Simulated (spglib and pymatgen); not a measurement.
Space group I4/mcm (No. 140); a = b = 5.5672 Å, c = 4.7659 Å, α = β = γ = 90.00°

```tsv
atom	site	symmetry	x	y	z
B	4a	422	0.0000	0.0000	0.2500
W	8h	m.2m	0.1703	0.3297	0.0000
```

How many optical modes are there at Γ, of which symmetry, and which show in IR and Raman spectra?

Point group 4/mmm, 6 atoms in the primitive cell, 18 modes. Γ = A1g + 2A2g + B1g + B2g + 2Eg + 2A2u + B1u + 3Eu. Acoustic: A2u + Eu. IR active: A2u + 2Eu. Raman active: A1g + B1g + B2g + 2Eg. Silent: 2A2g + B1u. (Labels as in phonopy's character tables, standard setting.)

The structure is the DFT-relaxed one (GGA, GGA+U or r2SCAN) of Materials Project entry mp-1113. By spglib and pymatgen, symprec 0.01 Å.
